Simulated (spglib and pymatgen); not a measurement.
Space group Imm2 (No. 44); a = 3.7454 Å, b = 11.1072 Å, c = 5.2698 Å, α = 90.00°, β = 90.00°, γ = 90.00°

| atom | site | symmetry | x | y | z |
|---|---|---|---|---|---|
| Cu | 4d | m.. | 0.0000 | 0.1667 | 0.2601 |
| Ge | 2b | mm2 | 0.0000 | 0.5000 | 0.2294 |
| S | 4d | m.. | 0.0000 | 0.3322 | 0.0041 |
| S | 2a | mm2 | 0.0000 | 0.0000 | 0.0010 |

### Question
Do the factor-group analysis of the Γ-point phonons.

### Answer
Point group mm2, 6 atoms in the primitive cell, 18 modes. Γ = 6A1 + 2A2 + 4B1 + 6B2. Acoustic: A1 + B1 + B2. IR active: 5A1 + 3B1 + 5B2. Raman active: 5A1 + 2A2 + 3B1 + 5B2. Silent: none. (Labels as in phonopy's character tables, standard setting.)

The structure is the DFT-relaxed one (GGA, GGA+U or r2SCAN) of Materials Project entry mp-1072589. (spglib and pymatgen; tolerance 0.01 Å.)
